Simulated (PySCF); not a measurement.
Computed shifts of a molecule C3H5NOSi, PBE0/pcSseg-1 (PySCF), GIAO, gas phase, atoms alike by connectivity averaged where their shifts nearly agree, in ppm (number of nuclei): ²⁹Si: 1.8 (1). ¹³C: 185.3 (1), 155.7 (1), 153.6 (1). ¹⁵N: 383.9 (1). ¹H: 8.95 (1), 7.26 (1), 7.13 (1), 5.36 (1), 1.61 (1). References: ¹⁷O against H2O (σ = 334.2 ppm); ²⁹Si against TMS (σ = 352.7 ppm); ¹³C against TMS (σ = 186.3 ppm); ¹⁵N against NH3 (σ = 267.4 ppm); ¹H against TMS (σ = 31.56 ppm), references at their B3LYP-D3(BJ)/def2-TZVP geometries, non-relativistic. Geometry optimised at B3LYP-D3(BJ)/def2-SVP. Other conformers were not sampled.

### Question
Which structure fits?
A. O[Si@@H]1C=CC=N1
B. N#C[C@H]1CO[SiH2]1
C. C1=CO[SiH2]C=N1
D. O=C1CN=C[SiH2]1

### Answer
A, O[Si@@H]1C=CC=N1
